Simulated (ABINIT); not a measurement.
A user runs ABINIT on SrMg (Pm-3m, 2 atoms in the cell) and asks whether the run is sound. The aim is a self-consistent single point with DFT, PBEsol, plane waves, norm-conserving pseudopotentials (PseudoDojo nc-sr-04 PBEsol standard).

Cell that was meant: a = 4.1903 Å, b = 4.1903 Å, c = 4.1903 Å, α = 90.00°, β = 90.00°, γ = 90.00°.

Part of the input:

```
tsmear 0.1 eV
nband 15
kptopt 1
ngkpt 1 1 1
nshiftk 1
shiftk 0 0 0
nstep 80
```

Output (repeated stretches shortened):

```
 Symmetries : space group Pm -3 m (#221); Bravais cP (primitive cubic)

 -outvars: echo values of preprocessed input variables --------
   [... lines left out ...]

 getcut: wavevector=  0.0000  0.0000  0.0000  ngfft=  48  48  48
         ecut(hartree)=     42.000   => boxcut(ratio)=   2.07781

12 -116133 2 -1 1834                          pspcod,pspxc,lmax,lloc,mmax
     nproj     2     2     2

12 -116133 1 -1 1510                          pspcod,pspxc,lmax,lloc,mmax
     nproj     2     2     0

   4.32923235E+02                                ecore*ucvol(ha*bohr**3)

_setup2: Arith. and geom. avg. npw (full set) are    6451.000    6451.000
--- !BeginCycle
solver: {iscf: 7, nstep: 80, nline: 4, wfoptalg: 0, }
tolerances: {tolvrs: 1.00E-10, }
...

     iter   Etot(hartree)      deltaE(h)  residm     vres2
 ETOT  1  -93.470257349028    -9.347E+01 5.847E-02 3.352E+02
 ETOT  2  -93.512129079025    -4.187E-02 7.339E-05 3.249E+01
 ETOT  3  -93.513829075254    -1.700E-03 1.981E-05 1.626E+00
 ETOT  4  -93.513948633138    -1.196E-04 3.164E-06 5.862E-02
 ETOT  5  -93.513958697360    -1.006E-05 3.594E-07 1.187E-03
 ETOT  6  -93.513958847034    -1.497E-07 1.276E-08 2.160E-05
 ETOT  7  -93.513958850783    -3.749E-09 4.541E-10 3.619E-07
 ETOT  8  -93.513958850810    -2.683E-11 1.959E-11 2.611E-09
 ETOT  9  -93.513958850804     5.883E-12 4.473E-12 7.818E-11
 At SCF step    9       vres2   =  7.82E-11 < tolvrs=  1.00E-10 =>converged.

 Cartesian components of stress tensor (hartree/bohr^3)
  sigma(1 1)=  2.55802237E-04  sigma(3 2)=  0.00000000E+00
  sigma(2 2)=  2.55802237E-04  sigma(3 1)=  0.00000000E+00
  sigma(3 3)=  2.55802237E-04  sigma(2 1)=  0.00000000E+00

 ----iterations are completed or convergence reached----

 reduced coordinates (array xred) for    2 atoms
       0.500000000000      0.500000000000      0.500000000000
       0.000000000000      0.000000000000      0.000000000000
 cartesian forces (eV/Angstrom) at end:
    1     -0.00000000000000    -0.00000000000000    -0.00000000000000
    2     -0.00000000000000    -0.00000000000000    -0.00000000000000
   [... lines left out ...]
 Fermi (or HOMO) energy (eV) =   5.42362   Average Vxc (eV)=  -8.12848
total_energy        : -9.35139588508038E+01
   [... lines left out ...]
total_energy_eV     : -2.54464423055747E+03
band_energy         : -1.90276664596417E+01
...

-Cartesian components of stress tensor (GPa)         [Pressure= -7.5260E+00 GPa]
- sigma(1 1)=  7.52596038E+00  sigma(3 2)=  0.00000000E+00
- sigma(2 2)=  7.52596038E+00  sigma(3 1)=  0.00000000E+00
- sigma(3 3)=  7.52596038E+00  sigma(2 1)=  0.00000000E+00

 Calculation completed.
```

Problem. Is this run sound? If not, what is wrong?

Solution. The run is not sound. The fault is a single k-point for a small metallic cell. One k-point cannot sample the Fermi surface of a small cell. To fix it, use a converged k-point mesh. The run converged in 9 iterations without an error; against the sound input the free energy falls by 58.4 meV/atom and the pressure goes from -0.93 to -7.53 GPa.

An input that runs soundly differs in these lines (not the only fix; some lines may just follow from the change or write a value another way):
```diff
-ngkpt 1 1 1
+ngkpt 8 8 8
```

With that input, the run converged in 9 iterations: free energy E − TS -2544.53 eV; Fermi level (on the code's own zero) 4.14 eV; pressure -0.93 GPa (DFT, PBEsol, plane waves, norm-conserving pseudopotentials (PseudoDojo nc-sr-04 PBEsol standard)).

On the sound input: the starting cell comes from a database of computed structures (which also holds hypothetical and non-ambient phases and stackings), without a prior relaxation at this level.
